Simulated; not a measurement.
Mg₄, SMILES [Mg]12[Mg]3[Mg]1[Mg]32 (connectivity only; charge and spin as stated), neutral, multiplicity 1.

Geometry optimised at PBE0-D3(BJ)/def2-TZVP.

Two levels are set side by side: PBE/def2-TZVPD and PBE0/def2-TZVPD. Energy differences of separate SCF runs at the same geometry; the states with an electron removed or added have multiplicity 2 and 2. Differences are taken from unrounded values.

```
quantity                            PBE
---------------------------------  ----
vertical ionisation energy (eV)    6.40
vertical electron affinity (eV)    0.92
vertical singlet–triplet gap (eV)  1.68
```

These are the PBE values. What does PBE0 give? (An estimate is asked for; the answer gives what the named calculation found.)


```csv
quantity,PBE0,PBE minus PBE0
vertical ionisation energy (eV),6.37,0.03
vertical electron affinity (eV),0.93,-0.01
vertical singlet–triplet gap (eV),1.64,0.04
```
